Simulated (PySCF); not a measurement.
Job for PySCF: R-HF/STO-3G on C2H6AlF (SMILES [CH3][Al]([CH3])[F]).

```python
from pyscf import gto, scf, dft, mp
from pyscf.data.elements import chemcore

mol = gto.M(
    atom='''
    C     1.73465670   -0.20066287    0.19189582
    Al    0.00337485    0.63862290   -0.10373521
    C    -1.72251222   -0.26144510   -0.11919801
    F    -0.01643717    2.28196822   -0.36540863
    H     1.81862710   -0.55899253    1.22295826
    H     2.56569063    0.48263819    0.00980261
    H     1.86496375   -1.07617402   -0.45083873
    H    -2.41701048    0.20593368    0.58436835
    H    -1.64312288   -1.32007726    0.13699024
    H    -2.18823030   -0.19181119   -1.10683468
    ''',
    basis='sto-3g',
    charge=0, spin=0, verbose=3, max_memory=1800)
mf = scf.RHF(mol)
mf.conv_tol = 1e-8
mf.max_cycle = 100
mf.kernel()
if not mf.converged:
    mf = mf.newton().run(mf.mo_coeff, mf.mo_occ)
```

Output:

```
converged SCF energy = -415.439460757846
```

The run converged.

Cost: about 0.5 core-seconds (a rough figure).
